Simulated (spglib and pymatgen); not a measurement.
NdAsS structure problem

Consider the following.

```xyz
12
Lattice="17.5407 0.0000 0.0000 0.0000 3.9143 0.0000 0.0000 0.0000 3.9819" Properties=species:S:1:pos:R:3 pbc="T T T"
Nd    14.9880     0.9786     0.9075
Nd     2.5527     2.9357     3.0743
Nd    11.3230     2.9357     2.8985
Nd     6.2177     0.9786     1.0834
As     8.8047     2.9357     0.8147
As     8.7360     0.9786     3.1672
As    17.5063     0.9786     2.8056
As     0.0344     2.9357     1.1762
S     12.0463     0.9786     0.9165
S      5.4944     2.9357     3.0654
S     14.2648     2.9357     2.9074
S      3.2759     0.9786     1.0745
```

Question: Determine the space group and list the independent atoms.

Answer: Orthorhombic, point group mmm, Pearson symbol oP12; the primitive cell holds 12 atoms. Sites, in one of the equivalent choices of origin:

Space group Pnma (No. 62); a = 17.541 Å, b = 3.914 Å, c = 3.982 Å, α = β = γ = 90.00°

```tsv
atom	site	symmetry	x	y	z
Nd	4c	.m.	0.3545	0.2500	0.2721
As	4c	.m.	0.0020	0.7500	0.2954
S	4c	.m.	0.1868	0.2500	0.2698
```

Coordinates from mp-1101764 of the Materials Project (computed, not measured). (spglib and pymatgen; tolerance 0.01 Å.)
